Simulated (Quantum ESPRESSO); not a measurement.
Field gradients of K₂TlGaF₆ from PBE PAW (JTH datasets; density from pw.x of a modified build of Quantum ESPRESSO, gradients reconstructed from it by a script), 22.5 Ha, k-mesh 4×4×4 through Γ:

```xyz
10
Lattice="0.0000 4.5067 4.6432 4.5067 0.0000 4.6432 4.5067 4.5067 0.0000" Properties=species:S:1:pos:R:3 pbc="T T T"
K      6.7600     6.7600     6.9649
K      2.2533     2.2533     2.3216
Tl     4.5067     4.5067     4.6432
Ga     0.0000     0.0000     0.0000
F      1.9182     4.5067     4.6432
F      7.0952     4.5067     4.6432
F      4.5067     1.9182     4.6432
F      4.5067     7.0952     4.6432
F      4.5067     4.5067     1.9463
F      4.5067     4.5067     7.3402
```
The cell was made here from a computed Materials Project entry: strained by +2 % along the cube axis and by -1 % across it, atoms relaxed (PBE without dispersion, pw.x of Quantum ESPRESSO, symmetry kept). The parent is K2TlGaF6 in Fm-3m; whether this form has been observed was not checked. Stability against distortions was not tested.

Vzz is the sum of three terms, each taken along its main axis: the smooth valence density, the ions (nucleus and frozen core) with the augmentation charges of all other spheres, and the all-electron minus smooth density in the atom's own sphere. The split hangs on the datasets.  Cores are frozen. Against all-electron runs on small test molecules, this scheme's |Vzz| missed by −8 % on Ga, −6 to +4 % (−29 % in KF) on F. Tl had no test against all-electron runs. Spin–orbit coupling is left out, a limit on Tl.

```json
[
 {"site": "Tl (atom 3)", "smooth valence density": "0.029", "ions and other spheres": "-0.027", "own sphere": "(withheld)", "Vzz (a.u.)": "(withheld)"},
 {"site": "Ga (atom 4)", "smooth valence density": "0.022", "ions and other spheres": "-0.022", "own sphere": "(withheld)", "Vzz (a.u.)": "(withheld)"},
 {"site": "F1 (atoms 5, 6, 7, 8)", "smooth valence density": "-0.103", "ions and other spheres": "0.274", "own sphere": "(withheld)", "Vzz (a.u.)": "(withheld)"},
 {"site": "F2 (atoms 9, 10)", "smooth valence density": "-0.089", "ions and other spheres": "0.251", "own sphere": "(withheld)", "Vzz (a.u.)": "(withheld)"}
]
```

Complete the blanks.


- Tl (atom 3), own sphere: 0.392
- Tl (atom 3), Vzz (a.u.): 0.394
- Ga (atom 4), own sphere: 0.123
- Ga (atom 4), Vzz (a.u.): 0.123
- F1 (atoms 5, 6, 7, 8), own sphere: 0.777
- F1 (atoms 5, 6, 7, 8), Vzz (a.u.): 0.948
- F2 (atoms 9, 10), own sphere: 0.752
- F2 (atoms 9, 10), Vzz (a.u.): 0.915
